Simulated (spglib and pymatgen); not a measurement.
## EuCdPb: a form to analyse

```
EuCdPb
1.0
    5.03151     0.00000     0.00000
   -2.51575     4.35742     0.00000
    0.00000     0.00000     7.97835
Eu Cd Pb
2 2 2
Direct
  0.00000   0.00000   0.25114
  0.00000   0.00000   0.75114
  0.33333   0.66667   0.45246
  0.66667   0.33333   0.95246
  0.33333   0.66667   0.04340
  0.66667   0.33333   0.54340
```

Question: Compute the reciprocal basis b1, b2, b3 (a_i·b_j = 2π δ_ij).

Answer: rows in 1/Å:
```
1.2488  0.7210  0.0000
0.0000  1.4420  0.0000
0.0000  0.0000  0.7875
```

Zone volume 1.418 Å⁻³.

Question: Reduce the Γ-centred 8×8×4 Monkhorst–Pack mesh by symmetry and time reversal: how many points are left?

Answer: 30 of 256.

Question: Which high-symmetry points and path would a band plot use?

Answer: One answer among several that fit: the path of Hinuma et al. (seekpath, lattice type hP2): Γ–M, M–K, K–Γ, Γ–A, A–L, L–H, H–A, L–M, H–K.

| point | k1 | k2 | k3 |
|---|---|---|---|
| Γ | 0.0000 | 0.0000 | 0.0000 |
| M | 0.5000 | 0.0000 | 0.0000 |
| K | 0.3333 | 0.3333 | 0.0000 |
| A | 0.0000 | 0.0000 | 0.5000 |
| L | 0.5000 | 0.0000 | 0.5000 |
| H | 0.3333 | 0.3333 | 0.5000 |

Coordinates from mp-1018696 of the Materials Project (computed, not measured). Analysis: spglib and pymatgen, 0.01 Å.
